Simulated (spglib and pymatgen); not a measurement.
Space group Cmce (No. 64); a = 6.238 Å, b = 14.731 Å, c = 13.693 Å, α = β = γ = 90.00°

```tsv
atom	site	symmetry	x	y	z
Cs	8f	m..	0.0000	0.2457	0.1059
Cs	8f	m..	0.0000	0.0463	0.3607
Mg	8f	m..	0.0000	0.3824	0.3441
Mg	4a	2/m..	0.0000	0.0000	0.0000
H	16g	1	0.2944	0.4053	0.0395
H	8f	m..	0.0000	0.2545	0.3531
H	8f	m..	0.0000	0.0231	0.1416
H	8e	.2.	0.2500	0.3911	0.2500
```

Decompose the zone-centre vibrations into irreducible representations and say which are IR or Raman active.

Point group mmm, 34 atoms in the primitive cell, 102 modes. Γ = 14Ag + 10B1g + 9B2g + 15B3g + 10Au + 17B1u + 16B2u + 11B3u. Acoustic: B1u + B2u + B3u. IR active: 16B1u + 15B2u + 10B3u. Raman active: 14Ag + 10B1g + 9B2g + 15B3g. Silent: 10Au. (Labels as in phonopy's character tables, standard setting.)

The structure is the DFT-relaxed one (GGA, GGA+U or r2SCAN) of Materials Project entry mp-697948. Analysis: spglib and pymatgen, 0.01 Å.
